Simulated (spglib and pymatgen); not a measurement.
## Ho5In3: one structure

A powder of Ho$_{5}$In$_{3}$ is hexagonal.

Simulated powder pattern, Mo Kα, λ = 0.71073 Å (kinematic, ideal powder, no thermal factors, no anomalous dispersion; the 18 strongest lines at most, above 1 %, up to 2θ = 45°):

```csv
2θ (°),I/Imax (%)
12.51,14
13.57,21
13.89,35
15.24,100
15.48,71
15.76,32
22.16,19
23.46,31
23.83,9.2
24.17,14
24.57,18
25.18,11
28.19,11
28.86,9.6
29.32,21
29.84,11
30.28,10
34.68,9.5
```

Question: Index the lines and give the lattice centring and cell parameters.

Answer: Centring P, a = b = 8.982 Å, c = 6.522 Å, α = β = 90.00°, γ = 120.00°. Lines: 12.51° (0002), 13.57° (1 0 -1 2), 13.89° (2 1 -3 0), 15.24° (2 1 -3 1), 15.48° (1 1 -2 2), 15.76° (3 0 -3 0), 22.16° (2 2 -4 2), 23.46° (2 1 -3 3), 23.83° (3 2 -5 1), 24.17° (4 1 -5 0), 24.57° (4 0 -4 2), 25.18° (0004), 28.19° (3 3 -6 1), 28.86° (2 1 -3 4), 29.32° (5 0 -5 2), 29.84° (3 0 -3 4), 30.28° (3 3 -6 2), 34.68° (2 1 -3 5). The structure behind the pattern has space group P6₃/mcm (No. 193); the lines alone need not fix it.

The structure is the DFT-relaxed one (GGA, GGA+U or r2SCAN) of Materials Project entry mp-1188417. Analysis: spglib and pymatgen, 0.01 Å.
